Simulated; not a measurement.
Input (B3LYP-D3(BJ)/def2-TZVP):

Input for the program:
```yaml
crystal:
  periodic: [false, false, false]
  atoms:
    - {symbol: Mo, position_ang: [-0.03082647, -0.00983208, -0.34889935]}
    - {symbol: O, position_ang: [0.04880822, 0.04963126, 1.57880544]}
    - {symbol: H, position_ang: [0.90424578, 0.01589724, 2.02332898]}
basis:
  gaussian:
    orbitals: def2-TZVP
hamiltonian:
  xc: b3lyp
  dispersion: d3bj
magnetization: {spin_polarized: true, initial_magnetization: 5}
phonons: {temperatures: {t_min: 298.15, t_max: 298.15, t_step: 100}}
```

Output:

```
Functional definition: B3LYP
integrals: 0.02 GiB planned
566 factors; their error is unknown
mean field: 0.22 GiB planned
mean field evaluation 1: about -3912.4471 eV, gradient 4.3e1 eV
mean field evaluation 2: about -3839.1867 eV, gradient 1.2e2 eV
mean field evaluation 4: about -3918.6065 eV, gradient 1.0e1 eV
mean field evaluation 8: about -3919.1071 eV, gradient 5.5e-2 eV
mean field evaluation 16: about -3919.1767 eV, gradient 5.4e-4 eV
mean field -3919.17671310 eV, -144.0270876930 hartree, gradient 4.0e-5 eV, S^2 8.757068; 1 other end points of the search recorded, 0 dependent functions left out
the calculation of the forces begins
reference -3919.17691411 eV, -144.0270950801 hartree; 14, 9 occupied and 63, 68 virtual orbitals, 566 factors
these checks for a lower state are left out or cut short: stability, starts, cluster_reference, orbital_swaps, neighbouring_geometries, increment
integrals: 0.02 GiB planned
566 factors; their error is unknown
mean field: 0.22 GiB planned
mean field -3919.17671567 eV, -144.0270877874 hartree, gradient 1.5e-6 eV, S^2 8.757069; 0 other end points of the search recorded, 0 dependent functions left out
the calculation of the forces begins
reference -3919.17691668 eV, -144.0270951744 hartree; 14, 9 occupied and 63, 68 virtual orbitals, 566 factors
these checks for a lower state are left out or cut short: stability, starts, cluster_reference, orbital_swaps, neighbouring_geometries, increment
integrals: 0.02 GiB planned
566 factors; their error is unknown
mean field: 0.22 GiB planned
mean field evaluation 32: about -3919.1071 eV, gradient 2.1e-1 eV
mean field -3919.17670756 eV, -144.0270874893 hartree, gradient 1.2e-6 eV, S^2 8.757067; 0 other end points of the search recorded, 0 dependent functions left out
the calculation of the forces begins
reference -3919.17690857 eV, -144.0270948764 hartree; 14, 9 occupied and 63, 68 virtual orbitals, 566 factors
these checks for a lower state are left out or cut short: stability, starts, cluster_reference, orbital_swaps, neighbouring_geometries, increment
integrals: 0.02 GiB planned
566 factors; their error is unknown
mean field: 0.22 GiB planned
mean field -3919.17669068 eV, -144.0270868693 hartree, gradient 1.5e-6 eV, S^2 8.757033; 0 other end points of the search recorded, 0 dependent functions left out
the calculation of the forces begins
reference -3919.17689167 eV, -144.0270942554 hartree; 14, 9 occupied and 63, 68 virtual orbitals, 566 factors
these checks for a lower state are left out or cut short: stability, starts, cluster_reference, orbital_swaps, neighbouring_geometries, increment
integrals: 0.02 GiB planned
566 factors; their error is unknown
mean field: 0.22 GiB planned
mean field -3919.17666838 eV, -144.0270860495 hartree, gradient 1.5e-6 eV, S^2 8.757103; 0 other end points of the search recorded, 0 dependent functions left out
the calculation of the forces begins
reference -3919.17686941 eV, -144.0270934375 hartree; 14, 9 occupied and 63, 68 virtual orbitals, 566 factors
these checks for a lower state are left out or cut short: stability, starts, cluster_reference, orbital_swaps, neighbouring_geometries, increment
integrals: 0.02 GiB planned
566 factors; their error is unknown
mean field: 0.22 GiB planned
mean field -3919.17658996 eV, -144.0270831678 hartree, gradient 1.2e-6 eV, S^2 8.757055; 0 other end points of the search recorded, 0 dependent functions left out
the calculation of the forces begins
reference -3919.17679097 eV, -144.0270905546 hartree; 14, 9 occupied and 63, 68 virtual orbitals, 566 factors
these checks for a lower state are left out or cut short: stability, starts, cluster_reference, orbital_swaps, neighbouring_geometries, increment
integrals: 0.02 GiB planned
566 factors; their error is unknown
mean field: 0.22 GiB planned
mean field evaluation 64: about -3919.1069 eV, gradient 2.4e-1 eV
mean field -3919.17659028 eV, -144.0270831796 hartree, gradient 1.5e-6 eV, S^2 8.757081; 0 other end points of the search recorded, 0 dependent functions left out
the calculation of the forces begins
reference -3919.17679130 eV, -144.0270905669 hartree; 14, 9 occupied and 63, 68 virtual orbitals, 566 factors
these checks for a lower state are left out or cut short: stability, starts, cluster_reference, orbital_swaps, neighbouring_geometries, increment
integrals: 0.02 GiB planned
566 factors; their error is unknown
mean field: 0.22 GiB planned
mean field -3919.17666024 eV, -144.0270857506 hartree, gradient 1.5e-6 eV, S^2 8.757104; 0 other end points of the search recorded, 0 dependent functions left out
the calculation of the forces begins
reference -3919.17686128 eV, -144.0270931384 hartree; 14, 9 occupied and 63, 68 virtual orbitals, 566 factors
these checks for a lower state are left out or cut short: stability, starts, cluster_reference, orbital_swaps, neighbouring_geometries, increment
integrals: 0.02 GiB planned
566 factors; their error is unknown
mean field: 0.22 GiB planned
mean field -3919.17666822 eV, -144.0270860436 hartree, gradient 1.4e-6 eV, S^2 8.757033; 0 other end points of the search recorded, 0 dependent functions left out
the calculation of the forces begins
reference -3919.17686921 eV, -144.0270934298 hartree; 14, 9 occupied and 63, 68 virtual orbitals, 566 factors
these checks for a lower state are left out or cut short: stability, starts, cluster_reference, orbital_swaps, neighbouring_geometries, increment
integrals: 0.02 GiB planned
566 factors; their error is unknown
mean field: 0.22 GiB planned
mean field -3919.17658741 eV, -144.0270830740 hartree, gradient 1.3e-6 eV, S^2 8.757080; 0 other end points of the search recorded, 0 dependent functions left out
the calculation of the forces begins
reference -3919.17678843 eV, -144.0270904613 hartree; 14, 9 occupied and 63, 68 virtual orbitals, 566 factors
these checks for a lower state are left out or cut short: stability, starts, cluster_reference, orbital_swaps, neighbouring_geometries, increment
integrals: 0.02 GiB planned
566 factors; their error is unknown
mean field: 0.22 GiB planned
mean field evaluation 96: about -3919.1069 eV, gradient 2.3e-1 eV
mean field -3919.17659521 eV, -144.0270833606 hartree, gradient 1.3e-6 eV, S^2 8.757056; 0 other end points of the search recorded, 0 dependent functions left out
the calculation of the forces begins
reference -3919.17679621 eV, -144.0270907474 hartree; 14, 9 occupied and 63, 68 virtual orbitals, 566 factors
these checks for a lower state are left out or cut short: stability, starts, cluster_reference, orbital_swaps, neighbouring_geometries, increment
integrals: 0.02 GiB planned
566 factors; their error is unknown
mean field: 0.22 GiB planned
mean field -3919.17668621 eV, -144.0270867049 hartree, gradient 1.3e-6 eV, S^2 8.757067; 0 other end points of the search recorded, 0 dependent functions left out
the calculation of the forces begins
reference -3919.17688723 eV, -144.0270940921 hartree; 14, 9 occupied and 63, 68 virtual orbitals, 566 factors
these checks for a lower state are left out or cut short: stability, starts, cluster_reference, orbital_swaps, neighbouring_geometries, increment
integrals: 0.02 GiB planned
566 factors; their error is unknown
mean field: 0.22 GiB planned
mean field -3919.17670056 eV, -144.0270872323 hartree, gradient 1.4e-6 eV, S^2 8.757069; 0 other end points of the search recorded, 0 dependent functions left out
the calculation of the forces begins
reference -3919.17690157 eV, -144.0270946193 hartree; 14, 9 occupied and 63, 68 virtual orbitals, 566 factors
Total energy: -3919.24546058 eV, -144.0296141162 hartree
Atom 0 at    -0.030826    -0.009832    -0.348899 Å, force     0.000058    -0.000001     0.000075 eV/Å
Atom 1 at     0.048808     0.049631     1.578805 Å, force    -0.000078     0.000005     0.000020 eV/Å
Atom 2 at     0.904246     0.015897     2.023329 Å, force     0.000020    -0.000004    -0.000094 eV/Å
Dipole moment:     0.184371    -0.023891    -0.404977 e Å
Vibrations: 634.74 670.73 3785.39 cm⁻¹, zero-point energy 0.315593 eV
```

The spin state was set by rule; other spins were not relaxed.
